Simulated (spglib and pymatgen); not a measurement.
Simulated powder pattern, Fe Kα, λ = 1.93735 Å (kinematic, ideal powder, no thermal factors, no anomalous dispersion; the 14 strongest lines at most, above 1 %, up to 2θ = 90°):

```
2θ (°)  I/Imax (%)
------  ----------
26.51           17
32.12          100
35.31           10
36.07           19
38.55           12
44.32           11
45.32           29
46.80           50
51.37           17
57.89           15
60.47           21
62.38           22
66.42           11
77.52           11
```

Task: Pick the candidate that matches the pattern.
A) Tb3CuSnS7, P6₃ (No. 173), a = b = 9.8190 Å, c = 6.2132 Å, α = β = 90.00°, γ = 120.00°
B) Dy3CuSnS7, P6₃ (No. 173), a = b = 9.7564 Å, c = 6.2583 Å, α = β = 90.00°, γ = 120.00°
C) Dy3CuSnSe7, P6₃ (No. 173), a = b = 10.2254 Å, c = 6.5193 Å, α = β = 90.00°, γ = 120.00°
D) Sm3CuSnS7, P6₃ (No. 173), a = b = 10.0161 Å, c = 6.1616 Å, α = β = 90.00°, γ = 120.00°

Result: B, Dy3CuSnS7, P6₃ (No. 173), a = b = 9.7564 Å, c = 6.2583 Å, α = β = 90.00°, γ = 120.00°

Other candidates: Sm3CuSnS7, DFT-relaxed, Materials Project mp-558042; Dy3CuSnSe7, DFT-relaxed, Materials Project mp-510539; Tb3CuSnS7, DFT-relaxed, Materials Project mp-554781.

Coordinates from mp-561499 of the Materials Project (computed, not measured). By spglib and pymatgen, symprec 0.01 Å.
